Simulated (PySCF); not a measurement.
Computed shifts of a molecule C4H7FO, PBE/pcSseg-1 (PySCF), GIAO, gas phase, equivalent atoms averaged, in ppm (number of nuclei): ¹³C: 83.6 (1), 63.5 (1), 47.9 (1), 44.8 (1). ¹⁹F: -214.9 (1). ¹H: 4.77 (1), 4.08 (1), 2.96 (1), 2.84 (1), 2.37 (1), 2.13 (1), 0.71 (1). References: ¹⁷O against H2O (σ = 334.3 ppm); ¹³C against TMS (σ = 182.0 ppm); ¹⁹F against CFCl3 (σ = 133.6 ppm); ¹H against TMS (σ = 31.49 ppm), references at their B3LYP-D3(BJ)/def2-TZVP geometries, non-relativistic. Coordinates come from a PBE0-D3(BJ)/def2-SVP optimisation. The values are those of a single conformer.

Identify the compound among the candidates.
A. CO[C@@H]1C[C@@H]1F
B. O[C@H]1C[C@@H](F)C1
C. C[C@@]1(F)CCO1
D. C=C(F)OCC

B, O[C@H]1C[C@@H](F)C1
